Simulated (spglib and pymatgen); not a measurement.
```
Eu5Si3H
1.0
   -3.86587     3.86587     7.22296
    3.86587    -3.86587     7.22296
    3.86587     3.86587    -7.22296
Eu Si H
10 6 2
Direct
  0.50000   0.50000   0.00000
  0.00000   0.00000   0.00000
  0.52311   0.02311   0.84370
  0.47689   0.97689   0.15630
  0.02311   0.17941   0.50000
  0.97689   0.82059   0.50000
  0.17941   0.67941   0.15630
  0.82059   0.32059   0.84370
  0.67941   0.52311   0.50000
  0.32059   0.47689   0.50000
  0.25000   0.25000   0.00000
  0.75000   0.75000   0.00000
  0.89018   0.39018   0.28036
  0.10982   0.60982   0.71964
  0.39018   0.10982   0.50000
  0.60982   0.89018   0.50000
  0.25000   0.75000   0.50000
  0.75000   0.25000   0.50000
```

Problem. Give the reciprocal lattice vectors (with 2π) and the volume of the Brillouin zone.

Solution. rows in 1/Å:
```
0.0000  0.8126  0.4349
0.8126  0.0000  0.4349
0.8126  0.8126  0.0000
```

Zone volume 0.5745 Å⁻³.

Problem. Reduce the Γ-centred 6×6×6 Monkhorst–Pack mesh by symmetry and time reversal: how many points are left?

Solution. 30 of 216.

Problem. Which high-symmetry points and path would a band plot use?

Solution. One answer among several that fit: the path of Hinuma et al. (seekpath, lattice type tI2): Γ–X, X–P, P–N, N–Γ, Γ–M, M–S, S_0–Γ, X–R, G–M.

```json
[
 {"point": "Γ", "k1": "0.0000", "k2": "0.0000", "k3": "0.0000"},
 {"point": "X", "k1": "0.0000", "k2": "0.0000", "k3": "0.5000"},
 {"point": "P", "k1": "0.2500", "k2": "0.2500", "k3": "0.2500"},
 {"point": "N", "k1": "0.0000", "k2": "0.5000", "k3": "0.0000"},
 {"point": "M", "k1": "0.5000", "k2": "0.5000", "k3": "-0.5000"},
 {"point": "S", "k1": "0.3216", "k2": "0.6784", "k3": "-0.3216"},
 {"point": "S_0", "k1": "-0.3216", "k2": "0.3216", "k3": "0.3216"},
 {"point": "R", "k1": "-0.1432", "k2": "0.1432", "k3": "0.5000"},
 {"point": "G", "k1": "0.5000", "k2": "0.5000", "k3": "-0.1432"}
]
```

The structure is the DFT-relaxed one (GGA, GGA+U or r2SCAN) of Materials Project entry mp-1182046. Analysis: spglib and pymatgen, 0.01 Å.
